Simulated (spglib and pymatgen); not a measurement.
# YCI: one structure

```
YCI
1.0
    3.63935    -1.95656     0.00000
    3.63935     1.95656     0.00000
   -0.68642     0.00000    10.70818
Y C I
2 2 2
Direct
  0.14563   0.14563   0.12844
  0.85437   0.85437   0.87156
  0.57622   0.57622   0.96932
  0.42378   0.42378   0.03068
  0.17494   0.17494   0.67560
  0.82506   0.82506   0.32440
```

Task: Give the reciprocal lattice vectors (with 2π) and the volume of the Brillouin zone.

Result: rows in 1/Å:
```
 0.8632  -1.6057   0.0553
 0.8632   1.6057   0.0553
 0.0000   0.0000   0.5868
```

Zone volume 1.627 Å⁻³.

Task: Reduce the Γ-centred 14×14×4 Monkhorst–Pack mesh by symmetry and time reversal: how many points are left?

Result: 219 of 784.

Structure: Materials Project mp-23062, relaxed with DFT. Analysis: spglib and pymatgen, 0.01 Å.
